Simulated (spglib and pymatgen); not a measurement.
Total pair distribution g(r) of the ideal crystal, all pairs weighted alike, broadened by a Gaussian of σ = 0.08 Å:

```
r (Å)  g(r)
-----  ----
2.2    0.00
2.3    0.01
2.4    0.24
2.5    1.48
2.6    2.19
2.7    1.07
2.8    0.76
2.9    0.81
3.0    2.29
3.1    3.64
3.2    3.92
3.3    2.29
3.4    0.38
3.5    0.07
3.6    0.40
3.7    0.86
3.8    0.94
3.9    0.60
4.0    0.14
4.1    0.01
4.2    0.10
4.3    0.96
4.4    2.33
4.5    1.67
4.6    0.38
4.7    0.04
4.8    0.18
4.9    0.61
5.0    0.84
5.1    0.98
5.2    1.11
5.3    0.99
5.4    1.61
5.5    2.08
5.6    2.10
5.7    2.02
5.8    1.37
5.9    0.44
6.0    0.08
```

Problem. Which structure gives this pair distribution?
(A) SmGePt, Pnma (No. 62), a = 7.1985 Å, b = 4.4085 Å, c = 7.6291 Å, α = β = γ = 90.00°
(B) SmInPt4, F-43m (No. 216), a = b = c = 7.6319 Å, α = β = γ = 90.00°
(C) SmMgPt, P-62m (No. 189), a = b = 7.4466 Å, c = 4.1146 Å, α = β = 90.00°, γ = 120.00°
(D) Sm(GeRu)2, I4/mmm (No. 139), a = b = 4.2576 Å, c = 9.9445 Å, α = β = γ = 90.00°

Solution. A, SmGePt, Pnma (No. 62), a = 7.1985 Å, b = 4.4085 Å, c = 7.6291 Å, α = β = γ = 90.00°

Other candidates: SmInPt4, DFT-relaxed, Materials Project mp-1077380; SmMgPt, DFT-relaxed, Materials Project mp-16645; Sm(GeRu)2, DFT-relaxed, Materials Project mp-21224.

Structure: Materials Project mp-20293, relaxed with DFT. (spglib and pymatgen; tolerance 0.01 Å.)
